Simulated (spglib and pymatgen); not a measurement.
Space group I-4 (No. 82); a = b = 5.306 Å, c = 10.358 Å, α = β = γ = 90.00°

```
atom  site  symmetry       x       y       z
----  ----  --------  ------  ------  ------
Al      2b      -4..  0.0000  0.0000  0.5000
Al      2d      -4..  0.5000  0.0000  0.2500
Zn      2a      -4..  0.0000  0.0000  0.0000
S       8g         1  0.2435  0.2430  0.3709
```

In the conventional cell, repeated periodically, the S atom at (0.2435, 0.2430, 0.3709) of the first cell is removed; no atom relaxes.

### Question
Give the symmetry of the changed crystal and its independent sites.

### Answer
Triclinic, point group 1 (order 1, from 4), Pearson symbol aP13. Geometry alone; nothing is said of energy. Sites in one of the equivalent settings:

Space group P1 (No. 1); a = b = 5.3060 Å, c = 10.3576 Å, α = β = γ = 90.00°

```csv
atom,site,symmetry,x,y,z
Al,1a,1,0.5000,0.5000,0.0000
Al,1a,1,0.5000,0.0000,0.2500
Zn,1a,1,0.0000,0.0000,0.0000
S,1a,1,0.7565,0.7570,0.3709
S,1a,1,0.2570,0.7435,0.1291
S,1a,1,0.7430,0.2565,0.1291
Al,1a,1,0.0000,0.0000,0.5000
Al,1a,1,0.0000,0.5000,0.7500
Zn,1a,1,0.5000,0.5000,0.5000
S,1a,1,0.2565,0.2570,0.8709
S,1a,1,0.7570,0.2435,0.6291
S,1a,1,0.7435,0.7430,0.8709
S,1a,1,0.2430,0.7565,0.6291
```

The structure is the DFT-relaxed one (GGA, GGA+U or r2SCAN) of Materials Project entry mp-1096810. (spglib and pymatgen; tolerance 0.01 Å.)
